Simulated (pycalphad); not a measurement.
All values are pycalphad results on the COST 507 light-alloy database (1999) (1 atm), not direct measurements. The database dates from 1999; later assessments differ in places, in temperatures and in the compounds included. Kinetics are ignored, which matters at the lower temperatures.

Molar enthalpy of Mg-15.77Cu-3.08Al (at.%) in equilibrium (SER reference):

```tsv
T (°C)	H (kJ/mol)	phases
777	26.37	LIQUID
737	25.04	LIQUID
697	23.70	LIQUID
657	22.37	LIQUID
617	21.05	LIQUID
577	19.77	LIQUID
557	19.14	LIQUID
537	18.50	LIQUID + LAVES_C15
497	15.28	LIQUID + HCP_A3 + LAVES_C15
477	7.22	HCP_A3 + CUMG2 + LAVES_C15
457	6.62	HCP_A3 + CUMG2 + LAVES_C15
417	5.44	HCP_A3 + CUMG2 + LAVES_C15
377	4.28	HCP_A3 + CUMG2 + LAVES_C15
337	3.13	HCP_A3 + CUMG2 + LAVES_C15
297	2.01	HCP_A3 + CUMG2 + LAVES_C15
257	0.91	HCP_A3 + CUMG2 + LAVES_C15
217	-0.18	HCP_A3 + CUMG2 + LAVES_C15
177	-1.25	HCP_A3 + CUMG2 + LAVES_C15
137	-2.30	HCP_A3 + CUMG2 + LAVES_C15
97	-3.33	HCP_A3 + CUMG2 + LAVES_C15
```

Cooling from 557 °C to 477 °C, across the freezing range, releases 11.9 kJ/mol, or 390 J/g. The slope is 32 J/(mol K) in the liquid and 30 J/(mol K) just below the solidus, where it includes any heat of precipitation. Liquidus 538 °C, solidus 481 °C. Changes were sought between steps of 20 K, so a narrower field can be missed.

Database names, with the compositions (at.%) that they take in these runs: LAVES_C15: Cu 45-47 Mg 33 Al 19-22; CUMG2: Mg 67 Cu 33. HCP_A3 is hcp.
